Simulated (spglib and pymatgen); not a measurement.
Space group C2/m (No. 12); a = 10.568 Å, b = 7.555 Å, c = 6.303 Å, α = 90.00°, β = 93.65°, γ = 90.00°

| atom | site | symmetry | x | y | z |
|---|---|---|---|---|---|
| Mg | 2b | 2/m | 0.0000 | 0.5000 | 0.0000 |
| H | 4i | m | 0.2287 | 0.5000 | 0.2453 |
| H | 8j | 1 | 0.0208 | 0.2082 | 0.2597 |
| H | 8j | 1 | 0.3941 | 0.1901 | 0.3134 |
| H | 4i | m | 0.2472 | 0.0000 | 0.0039 |
| Br | 4i | m | 0.1808 | 0.0000 | 0.3823 |
| O | 4i | m | 0.1881 | 0.5000 | 0.1008 |
| O | 8j | 1 | 0.4607 | 0.1973 | 0.2135 |

Task: List all atoms of the conventional cell.

Result: 42 atoms, in fractional coordinates:

```csv
atom,x,y,z
Mg,0.0000,0.5000,0.0000
Mg,0.5000,0.0000,0.0000
H,0.2287,0.5000,0.2453
H,0.2713,0.0000,0.7547
H,0.7287,0.0000,0.2453
H,0.7713,0.5000,0.7547
H,0.0208,0.2082,0.2597
H,0.0208,0.7918,0.2597
H,0.4792,0.2918,0.7403
H,0.4792,0.7082,0.7403
H,0.5208,0.2918,0.2597
H,0.5208,0.7082,0.2597
H,0.9792,0.2082,0.7403
H,0.9792,0.7918,0.7403
H,0.1059,0.3099,0.6866
H,0.1059,0.6901,0.6866
H,0.3941,0.1901,0.3134
H,0.3941,0.8099,0.3134
H,0.6059,0.1901,0.6866
H,0.6059,0.8099,0.6866
H,0.8941,0.3099,0.3134
H,0.8941,0.6901,0.3134
H,0.2472,0.0000,0.0039
H,0.2528,0.5000,0.9961
H,0.7472,0.5000,0.0039
H,0.7528,0.0000,0.9961
Br,0.1808,0.0000,0.3823
Br,0.3192,0.5000,0.6177
Br,0.6808,0.5000,0.3823
Br,0.8192,0.0000,0.6177
O,0.1881,0.5000,0.1008
O,0.3119,0.0000,0.8992
O,0.6881,0.0000,0.1008
O,0.8119,0.5000,0.8992
O,0.0393,0.3027,0.7865
O,0.0393,0.6973,0.7865
O,0.4607,0.1973,0.2135
O,0.4607,0.8027,0.2135
O,0.5393,0.1973,0.7865
O,0.5393,0.8027,0.7865
O,0.9607,0.3027,0.2135
O,0.9607,0.6973,0.2135
```

Coordinates from mp-1190888 of the Materials Project (computed, not measured). Analysis: spglib and pymatgen, 0.01 Å.
